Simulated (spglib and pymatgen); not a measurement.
```cif
data_Cl4Lu4O12Se4
_chemical_formula_sum 'Lu4 Se4 Cl4 O12'
_space_group_name_H-M_alt 'Pnma'
_space_group_IT_number 62
_space_group_name_Hall '-P 2ac 2n'
_cell_length_a 7.23855
_cell_length_b 6.86237
_cell_length_c 8.71198
_cell_angle_alpha 90.000
_cell_angle_beta 90.000
_cell_angle_gamma 90.000
loop_
_space_group_symop_operation_xyz
  'x, y, z'
  '-x, -y, -z'
  '-x+1/2, -y, z+1/2'
  'x+1/2, y, -z+1/2'
  'x+1/2, -y+1/2, -z+1/2'
  '-x+1/2, y+1/2, z+1/2'
  '-x, y+1/2, -z'
  'x, -y+1/2, z'
loop_
_atom_site_label
_atom_site_type_symbol
_atom_site_symmetry_multiplicity
_atom_site_Wyckoff_symbol
_atom_site_fract_x
_atom_site_fract_y
_atom_site_fract_z
_atom_site_occupancy
Lu1 Lu 4 c 0.09989 0.25000 0.46078 1
Se1 Se 4 c 0.20865 0.25000 0.86557 1
Cl1 Cl 4 c 0.43547 0.25000 0.31556 1
O1 O 8 d 0.13869 0.57050 0.43226 1
O2 O 4 c 0.24920 0.75000 0.17374 1
```

Problem. Do the factor-group analysis of the Γ-point phonons.

Solution. Point group mmm, 24 atoms in the primitive cell, 72 modes. Γ = 11Ag + 7B1g + 11B2g + 7B3g + 7Au + 11B1u + 7B2u + 11B3u. Acoustic: B1u + B2u + B3u. IR active: 10B1u + 6B2u + 10B3u. Raman active: 11Ag + 7B1g + 11B2g + 7B3g. Silent: 7Au. (Labels as in phonopy's character tables, standard setting.)

Problem. Which tensor components does the point group allow?

Solution. 
| Quantity | Result |
|---|---|
| Point group | mmm |
| Centre of inversion | yes |
| Chiral (Sohncke) group | no |
| Spontaneous polarisation | forbidden |
| Dielectric tensor | 3 independent; non-zero ε11, ε22, ε33 |
| Piezoelectric tensor | all zero |
| Elastic tensor | 9 independent; non-zero C11, C12, C13, C22, C23, C33, C44, C55, C66 |

(Cartesian frame: a along x, b in the xy plane; Voigt indices.)

The structure is the DFT-relaxed one (GGA, GGA+U or r2SCAN) of Materials Project entry mp-23096. By spglib and pymatgen, symprec 0.01 Å.
